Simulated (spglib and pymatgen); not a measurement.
```yaml
crystal:
  lattice:
    - [4.94406, 0.00000, 0.00000]
    - [0.00000, 4.94406, 0.00000]
    - [0.00000, 0.00000, 4.94406]
  atoms:
    - { symbol: Pm, position: [0.00000, 0.50000, 0.50000] }
    - { symbol: Pm, position: [0.50000, 0.00000, 0.50000] }
    - { symbol: Pm, position: [0.50000, 0.50000, 0.00000] }
    - { symbol: Pb, position: [0.00000, 0.00000, 0.00000] }
```

### Question
Convert this structure to an XYZ file.

### Answer

```xyz
4
Lattice="4.9441 0.0000 0.0000 0.0000 4.9441 0.0000 0.0000 0.0000 4.9441" Properties=species:S:1:pos:R:3 pbc="T T T"
Pm     0.0000     2.4720     2.4720
Pm     2.4720     0.0000     2.4720
Pm     2.4720     2.4720     0.0000
Pb     0.0000     0.0000     0.0000
```

Coordinates from mp-867189 of the Materials Project (computed, not measured). By spglib and pymatgen, symprec 0.01 Å.
